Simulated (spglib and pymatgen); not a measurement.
```cif
data_Bi8O24Sc8
_chemical_formula_sum 'Sc8 Bi8 O24'
_space_group_name_H-M_alt 'Cc'
_space_group_IT_number 9
_space_group_name_Hall 'C -2yc'
_cell_length_a 9.98096
_cell_length_b 5.89420
_cell_length_c 10.14954
_cell_angle_alpha 90.000
_cell_angle_beta 108.919
_cell_angle_gamma 90.000
loop_
_atom_site_label
_atom_site_type_symbol
_atom_site_symmetry_multiplicity
_atom_site_Wyckoff_symbol
_atom_site_fract_x
_atom_site_fract_y
_atom_site_fract_z
_atom_site_occupancy
Sc1 Sc 4 a 0.24060 0.25470 0.00100 1
Sc2 Sc 4 a 0.49200 0.74850 0.25060 1
Bi1 Bi 4 a 0.36000 0.31940 0.36670 1
Bi2 Bi 4 a 0.12940 0.18380 0.63280 1
O1 O 4 a 0.15240 0.45950 0.37020 1
O2 O 4 a 0.33740 0.48100 0.16440 1
O3 O 4 a 0.07040 0.18580 0.08190 1
O4 O 4 a 0.41160 0.68610 0.42120 1
O5 O 4 a 0.13320 0.03850 0.83510 1
O6 O 4 a 0.33430 0.02460 0.63810 1
```

Question: Treat the ions as point charges Sc +3, Bi +3, O -2: what are the Madelung potentials and the lattice sum per formula unit?

Answer: Ewald energy -158.94 eV per ScBiO3 (-15335 kJ/mol). Potentials: Sc (4a at 0.241, 0.255, 0.001) -34.05 V, Sc (4a at 0.492, 0.749, 0.251) -33.90 V, Bi (4a at 0.360, 0.319, 0.367) -28.61 V, Bi (4a at 0.129, 0.184, 0.633) -28.62 V, O (4a at 0.152, 0.460, 0.370) 21.81 V, O (4a at 0.337, 0.481, 0.164) 21.60 V, O (4a at 0.070, 0.186, 0.082) 21.73 V, O (4a at 0.412, 0.686, 0.421) 21.62 V, O (4a at 0.133, 0.038, 0.835) 21.52 V, O (4a at 0.334, 0.025, 0.638) 21.81 V (zero of potential: the cell average). This is the point-charge term alone, without repulsion, polarisation or covalency.

The structure is the DFT-relaxed one (GGA, GGA+U or r2SCAN) of Materials Project entry mp-555313. Analysis: spglib and pymatgen, 0.01 Å.
